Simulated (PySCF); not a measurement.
Gas-phase reaction: 2 HBO2 + 3 BCl3 + 2 H2 ⇌ 4 BCl2OH + BH2Cl

Energies from PySCF, thermal terms from the rigid-rotor harmonic-oscillator model, ideal gas at 1 bar. † marks an energy on the PBE0/def2-TZVP geometry and frequencies; other levels use their own. MP2 and CCSD(T) freeze the core. All species are closed-shell singlets. BCl2OH, BH2Cl: computed as isolated molecules; such fragments, hydroxides, amides, oligomers or adducts are transient or little studied in the gas. MP2 isn't extrapolated to the basis-set limit. CCSD(T) isn't extrapolated to the basis-set limit.

```json
[
 {"level": "BLYP/def2-TZVP†", "ΔH°(298 K), kJ": "___"},
 {"level": "CCSD(T)/def2-SVP†", "ΔH°(298 K), kJ": "-198"},
 {"level": "CCSD(T)/def2-TZVPP†", "ΔH°(298 K), kJ": "___"},
 {"level": "MP2/def2-SVP†", "ΔH°(298 K), kJ": "-182"},
 {"level": "MP2/def2-TZVPP†", "ΔH°(298 K), kJ": "-200"},
 {"level": "PBE0/def2-QZVP†", "ΔH°(298 K), kJ": "___"},
 {"level": "PBE0/def2-SVP†", "ΔH°(298 K), kJ": "___"},
 {"level": "PBE0/def2-TZVP", "ΔH°(298 K), kJ": "-232"},
 {"level": "LDA/def2-TZVP†", "ΔH°(298 K), kJ": "-260"}
]
```

Fill in the missing entries.


- BLYP/def2-TZVP†, ΔH°(298 K), kJ: -148
- CCSD(T)/def2-TZVPP†, ΔH°(298 K), kJ: -221
- PBE0/def2-QZVP†, ΔH°(298 K), kJ: -238
- PBE0/def2-SVP†, ΔH°(298 K), kJ: -248
